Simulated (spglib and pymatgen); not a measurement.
Space group P2₁/m (No. 11); a = 10.7731 Å, b = 3.6502 Å, c = 13.0282 Å, α = γ = 90.00°, β = 107.91°

```
atom  site  symmetry       x       y       z
----  ----  --------  ------  ------  ------
Nd      2e         m  0.2794  0.2500  0.3170
Nd      2e         m  0.2465  0.2500  0.8120
Ni      2e         m  0.1569  0.7500  0.1356
Ni      2e         m  0.2867  0.2500  0.5614
Ni      2e         m  0.0714  0.2500  0.9858
Ni      2e         m  0.0645  0.2500  0.5518
Ni      2e         m  0.5958  0.2500  0.3044
Ni      2e         m  0.4178  0.7500  0.0085
Ni      2e         m  0.5782  0.2500  0.4899
Ni      2e         m  0.2982  0.2500  0.0822
Ni      2e         m  0.0064  0.7500  0.6592
Ni      2e         m  0.1575  0.7500  0.4383
Ni      2e         m  0.9890  0.2500  0.1503
Ni      2e         m  0.4385  0.7500  0.2037
P       2e         m  0.5079  0.2500  0.1290
P       2e         m  0.8001  0.2500  0.0163
P       2e         m  0.4930  0.2500  0.6213
P       2e         m  0.8116  0.2500  0.3882
P       2e         m  0.0496  0.7500  0.2596
```

Q: List the spots of the zero-order Laue zone for the beam along [100].

A: one of each Friedel pair, out to 0.73 1/Å (kinematic intensities, thin crystal, no double diffraction; above 0.5 % of the strongest):

| hkl | g (1/Å) | d (Å) | I (%) |
|---|---|---|---|
| 012 | 0.318 | 3.145 | 1.3 |
| 0 1 -2 | 0.318 | 3.145 | 1.3 |
| 005 | 0.403 | 2.479 | 1.1 |
| 014 | 0.423 | 2.363 | 34 |
| 0 1 -4 | 0.423 | 2.363 | 34 |
| 006 | 0.484 | 2.066 | 9.2 |
| 015 | 0.488 | 2.051 | 8.3 |
| 0 1 -5 | 0.488 | 2.051 | 8.3 |
| 020 | 0.548 | 1.825 | 100 |
| 016 | 0.556 | 1.798 | 1.8 |
| 0 1 -6 | 0.556 | 1.798 | 1.8 |
| 007 | 0.565 | 1.771 | 3.6 |
| 008 | 0.645 | 1.550 | 1.1 |
| 009 | 0.726 | 1.377 | 2.7 |
| 026 | 0.731 | 1.368 | 4.3 |
| 0 2 -6 | 0.731 | 1.368 | 4.3 |

Structure: Materials Project mp-1210070, relaxed with DFT. By spglib and pymatgen, symprec 0.01 Å.
